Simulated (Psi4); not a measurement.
H₃BrO₃Si, singlet, at a GFN2-xTB geometry; CAM-B3LYP/cc-pVDZ (Psi4).

The Psi4 input:
```
memory 2 GB

molecule mol {
0 1
  O     0.222530   -1.961370   -0.506012
  Si   -0.516992   -0.657726    0.078998
  O    -0.855097   -0.856648    1.639361
  O    -1.860469   -0.353664   -0.752406
  Br    0.844672    1.074605   -0.129068
  H     0.335452   -2.085372   -1.443231
  H    -0.210311   -1.213755    2.242050
  H    -2.506467    0.269564   -0.434945
}

set basis cc-pvdz
set reference rks

energy('cam-b3lyp')
print_variables()
```

The log (banner, timings and long lists left out):

```
   => Loading Basis Set <=

    Name: CC-PVDZ
    Role: ORBITAL
    Keyword: BASIS

         ---------------------------------------------------------
                                   SCF
               by Justin Turney, Rob Parrish, Andy Simmonett
                          and Daniel G. A. Smith
                              RKS Reference
         ---------------------------------------------------------

  ==> Geometry <==

    Molecular point group: c1
    Full point group: C1

    Geometry (in Angstrom), charge = 0, multiplicity = 1:

       Center              X                  Y                   Z               Mass
    ------------   -----------------  -----------------  -----------------  -----------------
         O            0.159704248826    -2.041297533764    -0.496412220188    15.994914619570
         SI          -0.579817751174    -0.737653533764     0.088597779812    27.976926534650
         O           -0.917922751174    -0.936575533764     1.648960779812    15.994914619570
         O           -1.923294751174    -0.433591533764    -0.742806220188    15.994914619570
         BR           0.781846248826     0.994677466236    -0.119468220188    78.918337600000
         H            0.272626248826    -2.165299533764    -1.433631220188     1.007825032230
         H           -0.273136751174    -1.293682533764     2.251649779812     1.007825032230
         H           -2.569292751174     0.189636466236    -0.425345220188     1.007825032230

  Running in c1 symmetry.

  Rotational constants: A =      0.13330  B =      0.05224  C =      0.05224 [cm^-1]
  Rotational constants: A =   3996.13540  B =   1566.22365  C =   1566.22354 [MHz]
  Nuclear repulsion =  456.180652438640948

  Charge       = 0
  Multiplicity = 1
  Electrons    = 76
  Nalpha       = 38
  Nbeta        = 38

  ==> Algorithm <==

  SCF Algorithm Type is DF.
  DIIS enabled.
  MOM disabled.
  Fractional occupation disabled.
  Guess Type is SAD.
  Energy threshold   = 1.00e-06
  Density threshold  = 1.00e-06
  Integral threshold = 1.00e-12

  ==> Primary Basis <==

  Basis Set: CC-PVDZ
    Blend: CC-PVDZ
    Number of shells: 46
    Number of basis functions: 102
    Number of Cartesian functions: 108
    Spherical Harmonics?: true
    Max angular momentum: 2

  ==> DFT Potential <==

   => LibXC <=

    Version 7.1.2
    S. Lehtola, C. Steigemann, M. J. T. Oliveira, and M. A. L. Marques,  SoftwareX 7, 1–5 (2018) (10.1016/j.softx.2017.11.002)

   => Composite Functional: CAM-B3LYP <=

    CAM-B3LYP Hyb-GGA Exchange-Correlation Functional

    T. Yanai, D. P. Tew, and N. C. Handy,  Chem. Phys. Lett. 393, 51 (2004) (10.1016/j.cplett.2004.06.011)

    Deriv               =              1
    GGA                 =           TRUE
    Meta                =          FALSE

    Exchange Hybrid     =           TRUE
    MP2 Hybrid          =          FALSE

   => Exchange Functionals <=

    0.3500         Becke 88 [omega = 0.3300]
    0.4600   Short-range recipe for B88 functional - erf [omega = 0.3300]

   => Exact (HF) Exchange <=

    0.4600            HF,LR [omega = 0.3300]
    0.1900               HF

   => Correlation Functionals <=

    0.1900   Vosko, Wilk & Nusair (VWN5)
    0.8100   Lee, Yang & Parr

   => LibXC Density Thresholds  <==

    XC_HYB_GGA_XC_CAM_B3LYP:  1.00E-14

   => Molecular Quadrature <=

    Radial Scheme          =       TREUTLER
    Pruning Scheme         =           NONE
    Nuclear Scheme         =       TREUTLER

    Blocking Scheme        =         OCTREE
    BS radius alpha        =              1
    Pruning alpha          =              1
    Radial Points          =             75
    Spherical Points       =            302
    Total Points           =         171372
    Total Blocks           =           1355
    Max Points             =            256
    Max Functions          =            102
    Weights Tolerance      =       1.00E-15

   => Loading Basis Set <=

    Name: (CC-PVDZ AUX)
    Role: JKFIT
    Keyword: DF_BASIS_SCF

  ==> Integral Setup <==

  SCF_SUBTYPE=INCORE selected. In-core MEM_DF algorithm will be used.
  Using in-core AOs.

  ==> MemDFJK: Density-Fitted J/K Matrices <==

    J tasked:                   Yes
    K tasked:                   Yes
    wK tasked:                  Yes
    Omega:                3.300E-01
    Algorithm:                 Core
    Schwarz Cutoff:           1E-12
    Mask sparsity (%):       0.0000
    Fitting Condition:        1E-10

   => Auxiliary Basis Set <=

  Basis Set: (CC-PVDZ AUX)
    Blend: CC-PVDZ-JKFIT
    Number of shells: 182
    Number of basis functions: 562
    Number of Cartesian functions: 657
    Spherical Harmonics?: true
    Max angular momentum: 3

  Minimum eigenvalue in the overlap matrix is 1.4147346441E-02.
  Reciprocal condition number of the overlap matrix is 3.6296023683E-03.
    Using symmetric orthogonalization.

  ==> Pre-Iterations <==

  SCF Guess: Superposition of Atomic Densities via on-the-fly atomic UHF (no occupation information).

   -------------------------
    Irrep   Nso     Nmo
   -------------------------
     A        102     102
   -------------------------
    Total     102     102
   -------------------------

  ==> Iterations <==

                           Total Energy        Delta E     RMS |[F,P]|

   @DF-RKS iter SAD: -3089.32666841513401   -3.08933e+03   0.00000e+00
   @DF-RKS iter   1: -3090.77250689722996   -1.44584e+00   1.08611e-02 DIIS/ADIIS
   @DF-RKS iter   2: -3090.75963686798286    1.28700e-02   1.11451e-02 DIIS/ADIIS
   @DF-RKS iter   3: -3091.20825053886074   -4.48614e-01   1.18448e-03 DIIS/ADIIS
   @DF-RKS iter   4: -3091.21396503371034   -5.71449e-03   1.50888e-04 DIIS/ADIIS
   @DF-RKS iter   5: -3091.21407262139155   -1.07588e-04   4.29713e-05 DIIS
   @DF-RKS iter   6: -3091.21408344459769   -1.08232e-05   9.23243e-06 DIIS
   @DF-RKS iter   7: -3091.21408396774268   -5.23145e-07   1.15241e-06 DIIS
   @DF-RKS iter   8: -3091.21408398128688   -1.35442e-08   2.88176e-07 DIIS
  Energy and wave function converged.

  ==> Post-Iterations <==

   Electrons on quadrature grid:
      Ntotal   =   76.0000065814 ; deviation = 6.581e-06

    Orbital Energies [Eh]
    ---------------------

    Doubly Occupied:

       1A   -482.928291     2A    -66.308345     3A    -62.574804
       4A    -56.392562     5A    -56.390698     6A    -56.390698
       7A    -19.225799     8A    -19.225790     9A    -19.225789
      10A     -8.763934    11A     -6.592367    12A     -6.584697
      13A     -6.584697    14A     -5.446175    15A     -3.805771
      16A     -3.805735    17A     -3.805734    18A     -2.679915
      19A     -2.677409    20A     -2.677409    21A     -2.671379
      22A     -2.671362    23A     -1.128349    24A     -1.093763
      25A     -1.093763    26A     -0.847511    27A     -0.677308
      28A     -0.612494    29A     -0.612493    30A     -0.504249
      31A     -0.456364    32A     -0.456363    33A     -0.435211
      34A     -0.416345    35A     -0.416344    36A     -0.386294
      37A     -0.345085    38A     -0.345084

    Virtual:

      39A      0.067918    40A      0.111932    41A      0.111933
      42A      0.142494    43A      0.186584    44A      0.186585
      45A      0.222102    46A      0.317298    47A      0.383278
      48A      0.399157    49A      0.399160    50A      0.443857
      51A      0.443859    52A      0.500191    53A      0.610228
      54A      0.610228    55A      0.638711    56A      0.638713
      57A      0.671118    58A      0.675602    59A      0.703955
      60A      0.703956    61A      0.798360    62A      0.806354
      63A      0.806354    64A      0.840789    65A      0.840791
      66A      1.022871    67A      1.039471    68A      1.039478
      69A      1.095743    70A      1.142030    71A      1.142032
      72A      1.218624    73A      1.244076    74A      1.244081
      75A      1.279353    76A      1.427704    77A      1.427705
      78A      1.461813    79A      1.546067    80A      1.578492
      81A      1.578493    82A      1.916187    83A      1.916189
      84A      1.992093    85A      2.200375    86A      2.200376
      87A      2.216428    88A      2.724019    89A      2.757812
      90A      2.757818    91A      2.839655    92A      2.920528
      93A      2.920535    94A      2.989812    95A      2.989823
      96A      2.998792    97A      3.129336    98A      3.197868
      99A      3.197870   100A      3.689235   101A      3.689244
     102A      3.728322

    Final Occupation by Irrep:
              A
    DOCC [    38 ]
    NA   [    38 ]
    NB   [    38 ]

  @DF-RKS Final Energy: -3091.21408398128688

   => Energetics <=

    Nuclear Repulsion Energy =            456.1806524386409478
    One-Electron Energy =               -5206.1948249239922006
    Two-Electron Energy =                1766.2456770010658147
    DFT Exchange-Correlation Energy =    -107.4455884970017081
    Empirical Dispersion Energy =           0.0000000000000000
    VV10 Nonlocal Energy =                  0.0000000000000000
    Total Energy =                      -3091.2140839812868762

Computation Completed

Properties will be evaluated at   0.000000,   0.000000,   0.000000 [a0]

Properties computed using the SCF density matrix

 Multipole Moments:

 ------------------------------------------------------------------------------------
     Multipole            Electronic (a.u.)      Nuclear  (a.u.)        Total (a.u.)
 ------------------------------------------------------------------------------------

 L = 1.  Multiply by 2.5417464519 to convert [e a0] to [Debye]
 Dipole X            :          8.7875808           -9.0229492           -0.2353684
 Dipole Y            :         11.1796911          -11.4791424           -0.2994513
 Dipole Z            :         -1.3427636            1.3787315            0.0359678
 Magnitude           :                                                    0.3825742

 ------------------------------------------------------------------------------------

  Variable Map:
  ----------------------------------------------------------------------------
  "CURRENT ENERGY"              =>   -3091.214083981287
  "CURRENT REFERENCE ENERGY"    =>   -3091.214083981287
  "DD SOLVATION ENERGY"         =>       0.000000000000
  "DFT FUNCTIONAL TOTAL ENERGY" =>   -3091.214083981287
  "DFT TOTAL ENERGY"            =>   -3091.214083981287
  "DFT VV10 ENERGY"             =>       0.000000000000
  "DFT XC ENERGY"               =>    -107.445588497002
  "GRID ELECTRONS ALPHA"        =>      38.000003290704
  "GRID ELECTRONS BETA"         =>      38.000003290704
  "GRID ELECTRONS TOTAL"        =>      76.000006581409
  "NUCLEAR REPULSION ENERGY"    =>     456.180652438641
  "ONE-ELECTRON ENERGY"         =>   -5206.194824923992
  "PCM POLARIZATION ENERGY"     =>       0.000000000000
  "PE ENERGY"                   =>       0.000000000000
  "SCF ITERATION ENERGY"        =>   -3091.214083981287
  "SCF ITERATIONS"              =>       8.000000000000
  "SCF TOTAL ENERGY"            =>   -3091.214083981287
  "TWO-ELECTRON ENERGY"         =>    1766.245677001066
  "XC GRID RADIAL POINTS"       =>      75.000000000000
  "XC GRID SPHERICAL POINTS"    =>     302.000000000000
  "XC GRID TOTAL POINTS"        =>  171372.000000000000

  Array Variable Map:
  ----------------------------------------------------------------------------
  "CURRENT DIPOLE"              =>      -0.235368356544 ... 0.035967848850 1 by 3
  "SCF DIPOLE"                  =>      -0.235368356544 ... 0.035967848850 1 by 3
  "SCF TOTAL ENERGIES"          =>   -3089.326668415134 ... -3091.214083981287 1 by 9
```
